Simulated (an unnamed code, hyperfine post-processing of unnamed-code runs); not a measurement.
# A contact shift by hand: 31P in NaMnP2O7

A spin-polarised calculation (DFT, PBEsol+U, plane-wave PAW, default files (PAW set soft_2), collinear spin, scalar-relativistic; the unnamed code) with all Mn moments parallel (S = 2 each) puts a spin density ρ↑ − ρ↓ of 0.2519 e/Å³, counted along the moments, at one P nucleus (3 Mn through links of 122 to 130° (3)). Take g = 2, spin-only moments and Θ = 0 K (a pure Curie law); γ/2π of 31P is 17.2515 MHz/T.

**Task.** Find the contact field, the hyperfine constant and the contact shift at 320 K and 250 K, supposing that the crystal is a paramagnet with these local moments at both.

1. A spin density ρ_s carries a moment density μB ρ_s, and the contact field is B_c = (2μ₀/3) μB ρ_s. For 1 e/Å³ that is 7.769 T, so B_c = 1.957 T.

2. With H = A S·I summed over the ions, A = γB_c/(2πS) = 17.2515 × 1.957 / 2 = 16.9 MHz.

3. In a field B0 the paramagnet reaches only a fraction of saturation, M/M_sat = g μB (S + 1) B0 / [3 k_B (T − Θ)]. At 320 K this is 4.1982e-03 per tesla, or 3.95 % at 9.4 T.

4. The shift is that fraction of B_c over B0, so B0 drops out: δ = 1.957 × 4.1982e-03 × 10⁶ = 8220 ppm at 320 K.

5. At 250 K it scales by (320 − Θ)/(250 − Θ) = 1.280, to 10500 ppm.

6. The sign says that the spin at the nucleus is parallel to the Mn moments, as where half-filled orbitals delocalise onto the site. Over this level and the 2 others of the session's ladder with the same moment and an open gap (any hybrids aside), the field runs from 1.88 to 1.96 T. Spin flips in this cell gave a rough Θ of 67 K, not relied on, which would scale the first shift by 1.26. Orbital and pseudocontact parts are not included.

Wall times in the study that this comes from, which may hold more runs than are used here (unnamed code, NaMnP2O7, 22 atoms, cutoff 420 eV), all on 4 threads of Intel Xeon Platinum 8488C (Sapphire Rapids), shared host:

| run | level | k-mesh | runs | wall time |
| --- | --- | --- | --- | --- |
| relaxation of atoms and fields at the nuclei | PBEsol+U, spin-polarised | 3×3×3 | 1 | 2.2 min |
| SCF and fields at the nuclei | PBEsol+U, spin-polarised | 4×3×4 | 3 | 26 to 39 s each |
| SCF and fields at the nuclei | LDA+U, spin-polarised | 4×3×4 | 1 | 30 s |
| SCF and fields at the nuclei (altered settings) | PBEsol+U, spin-polarised | 4×3×4 | 1 | 27 s |

[Hosts, paths, dates, database ids (printed as entryN), source tags and the programs' standing remarks are cut or masked in the printed files.]
